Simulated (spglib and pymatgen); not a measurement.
Space group Cmmm (No. 65); a = 14.615 Å, b = 21.365 Å, c = 3.593 Å, α = β = γ = 90.00°

| atom | site | symmetry | x | y | z |
|---|---|---|---|---|---|
| Dy | 8p | ..m | 0.2475 | 0.1701 | 0.0000 |
| Dy | 4i | m2m | 0.0000 | 0.1595 | 0.0000 |
| Dy | 4i | m2m | 0.0000 | 0.3746 | 0.0000 |
| Dy | 4g | 2mm | 0.3130 | 0.0000 | 0.0000 |
| Dy | 2a | mmm | 0.0000 | 0.0000 | 0.0000 |
| In | 8q | ..m | 0.1045 | 0.2639 | 0.5000 |
| In | 8q | ..m | 0.1488 | 0.0710 | 0.5000 |
| In | 2c | mmm | 0.0000 | 0.5000 | 0.5000 |
| Ni | 8q | ..m | 0.3500 | 0.1002 | 0.5000 |

Task: List all atoms of the conventional cell.

Result: 48 atoms, in fractional coordinates:

```json
[
 {"atom": "Dy", "x": "0.2475", "y": "0.1701", "z": "0.0000"},
 {"atom": "Dy", "x": "0.2475", "y": "0.8299", "z": "0.0000"},
 {"atom": "Dy", "x": "0.2525", "y": "0.3299", "z": "0.0000"},
 {"atom": "Dy", "x": "0.2525", "y": "0.6701", "z": "0.0000"},
 {"atom": "Dy", "x": "0.7475", "y": "0.3299", "z": "0.0000"},
 {"atom": "Dy", "x": "0.7475", "y": "0.6701", "z": "0.0000"},
 {"atom": "Dy", "x": "0.7525", "y": "0.1701", "z": "0.0000"},
 {"atom": "Dy", "x": "0.7525", "y": "0.8299", "z": "0.0000"},
 {"atom": "Dy", "x": "0.0000", "y": "0.1595", "z": "0.0000"},
 {"atom": "Dy", "x": "0.0000", "y": "0.8405", "z": "0.0000"},
 {"atom": "Dy", "x": "0.5000", "y": "0.3405", "z": "0.0000"},
 {"atom": "Dy", "x": "0.5000", "y": "0.6595", "z": "0.0000"},
 {"atom": "Dy", "x": "0.0000", "y": "0.3746", "z": "0.0000"},
 {"atom": "Dy", "x": "0.0000", "y": "0.6254", "z": "0.0000"},
 {"atom": "Dy", "x": "0.5000", "y": "0.1254", "z": "0.0000"},
 {"atom": "Dy", "x": "0.5000", "y": "0.8746", "z": "0.0000"},
 {"atom": "Dy", "x": "0.1870", "y": "0.5000", "z": "0.0000"},
 {"atom": "Dy", "x": "0.3130", "y": "0.0000", "z": "0.0000"},
 {"atom": "Dy", "x": "0.6870", "y": "0.0000", "z": "0.0000"},
 {"atom": "Dy", "x": "0.8130", "y": "0.5000", "z": "0.0000"},
 {"atom": "Dy", "x": "0.0000", "y": "0.0000", "z": "0.0000"},
 {"atom": "Dy", "x": "0.5000", "y": "0.5000", "z": "0.0000"},
 {"atom": "In", "x": "0.1045", "y": "0.2639", "z": "0.5000"},
 {"atom": "In", "x": "0.1045", "y": "0.7361", "z": "0.5000"},
 {"atom": "In", "x": "0.3955", "y": "0.2361", "z": "0.5000"},
 {"atom": "In", "x": "0.3955", "y": "0.7639", "z": "0.5000"},
 {"atom": "In", "x": "0.6045", "y": "0.2361", "z": "0.5000"},
 {"atom": "In", "x": "0.6045", "y": "0.7639", "z": "0.5000"},
 {"atom": "In", "x": "0.8955", "y": "0.2639", "z": "0.5000"},
 {"atom": "In", "x": "0.8955", "y": "0.7361", "z": "0.5000"},
 {"atom": "In", "x": "0.1488", "y": "0.0710", "z": "0.5000"},
 {"atom": "In", "x": "0.1488", "y": "0.9290", "z": "0.5000"},
 {"atom": "In", "x": "0.3512", "y": "0.4290", "z": "0.5000"},
 {"atom": "In", "x": "0.3512", "y": "0.5710", "z": "0.5000"},
 {"atom": "In", "x": "0.6488", "y": "0.4290", "z": "0.5000"},
 {"atom": "In", "x": "0.6488", "y": "0.5710", "z": "0.5000"},
 {"atom": "In", "x": "0.8512", "y": "0.0710", "z": "0.5000"},
 {"atom": "In", "x": "0.8512", "y": "0.9290", "z": "0.5000"},
 {"atom": "In", "x": "0.0000", "y": "0.5000", "z": "0.5000"},
 {"atom": "In", "x": "0.5000", "y": "0.0000", "z": "0.5000"},
 {"atom": "Ni", "x": "0.1500", "y": "0.3998", "z": "0.5000"},
 {"atom": "Ni", "x": "0.1500", "y": "0.6002", "z": "0.5000"},
 {"atom": "Ni", "x": "0.3500", "y": "0.1002", "z": "0.5000"},
 {"atom": "Ni", "x": "0.3500", "y": "0.8998", "z": "0.5000"},
 {"atom": "Ni", "x": "0.6500", "y": "0.1002", "z": "0.5000"},
 {"atom": "Ni", "x": "0.6500", "y": "0.8998", "z": "0.5000"},
 {"atom": "Ni", "x": "0.8500", "y": "0.3998", "z": "0.5000"},
 {"atom": "Ni", "x": "0.8500", "y": "0.6002", "z": "0.5000"}
]
```

Structure: Materials Project mp-1191751, relaxed with DFT. By spglib and pymatgen, symprec 0.01 Å.
